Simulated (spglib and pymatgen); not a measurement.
## Ba$_{4}$In$_{2}$Te$_{2}$Se$_{5}$ in P4/mbm

```cif
data_Ba8In4Se10Te4
_chemical_formula_sum 'Ba8 In4 Te4 Se10'
_space_group_name_H-M_alt 'P4/mbm'
_space_group_IT_number 127
_space_group_name_Hall '-P 4 2ab'
_cell_length_a 8.76223
_cell_length_b 8.76223
_cell_length_c 11.49247
_cell_angle_alpha 90.000
_cell_angle_beta 90.000
_cell_angle_gamma 90.000
loop_
_atom_site_label
_atom_site_type_symbol
_atom_site_symmetry_multiplicity
_atom_site_Wyckoff_symbol
_atom_site_fract_x
_atom_site_fract_y
_atom_site_fract_z
_atom_site_occupancy
Ba1 Ba 4 g 0.15744 0.34256 0.00000 1
Ba2 Ba 4 e 0.00000 0.00000 0.28479 1
In1 In 4 f 0.00000 0.50000 0.34527 1
Te1 Te 4 h 0.18003 0.31997 0.50000 1
Se1 Se 8 k 0.34148 0.15852 0.19820 1
Se2 Se 2 a 0.00000 0.00000 0.00000 1
```

**Question.** Do the factor-group analysis of the Γ-point phonons.

**Answer.** Point group 4/mmm, 26 atoms in the primitive cell, 78 modes. Γ = 6A1g + 4A2g + 3B1g + 5B2g + 9Eg + 3A1u + 7A2u + 5B1u + B2u + 13Eu. Acoustic: A2u + Eu. IR active: 6A2u + 12Eu. Raman active: 6A1g + 3B1g + 5B2g + 9Eg. Silent: 4A2g + 3A1u + 5B1u + B2u. (Labels as in phonopy's character tables, standard setting.)

The structure is the DFT-relaxed one (GGA, GGA+U or r2SCAN) of Materials Project entry mp-1193105. Analysis: spglib and pymatgen, 0.01 Å.
